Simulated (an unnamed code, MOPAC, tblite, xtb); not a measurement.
Potential energy curve for B2, triplet.

Computed with: GFN2-xTB, 300 K electronic temperature (tblite); FCI = full CI/cc-pVTZ, frozen core in the unnamed code; CASSCF(6,8)/cc-pVTZ (unnamed code); MRCISD+Q = unnamed code with FIC MRCISD+Q on CASSCF(6,8)/cc-pVTZ, frozen core; NEVPT2 = SC NEVPT2 on CASSCF(6,8)/cc-pVTZ, frozen core (unnamed code); NEVPT4(SD) = FIC NEVPT4(SD) on CASSCF(6,8)/cc-pVTZ, frozen core (unnamed code); PM3, unrestricted, heats of formation (MOPAC); GFN1-xTB (xtb).

Minimum and curvature come from a quartic fit to the scan points round the minimum, the wavenumber from the most abundant isotopes. The energy at the longest distance isn't given for restricted levels, nor where a curve turns over.

| method | R at the minimum / Å | force constant / mdyn Å⁻¹ | E(1.77 Å) − E(min) / kJ/mol | harmonic wavenumber / cm⁻¹ |
|---|---|---|---|---|
| GFN2-xTB | 1.404 | 10.2 | 157.3 | 1770 |
| FCI | 1.604 | 3.47 | 21.6 | 1030 |
| CASSCF(6,8) | 1.616 | 3.36 | 18.4 | 1020 |
| MRCISD+Q | 1.604 | 3.46 | 21.6 | 1030 |
| NEVPT2 | 1.609 | 3.40 | 20.1 | 1020 |
| NEVPT4(SD) | 1.605 | 3.46 | 21.5 | 1030 |
| PM3 | 1.365 | 5.68 | 137.0 | 1320 |
| GFN1-xTB | 1.434 | 7.21 | 131.6 | 1490 |

The scan ran from 1.21 to 6.53 Å; beyond the distances shown full CI changes its symmetry label. Also computed but left out beside FCI, since their determinant holds another spin at the minimum (<S²> over 0.7 above the pure value): UHF, UMP2, UCCSD, UCCSD(T), UHF/STO-3G.
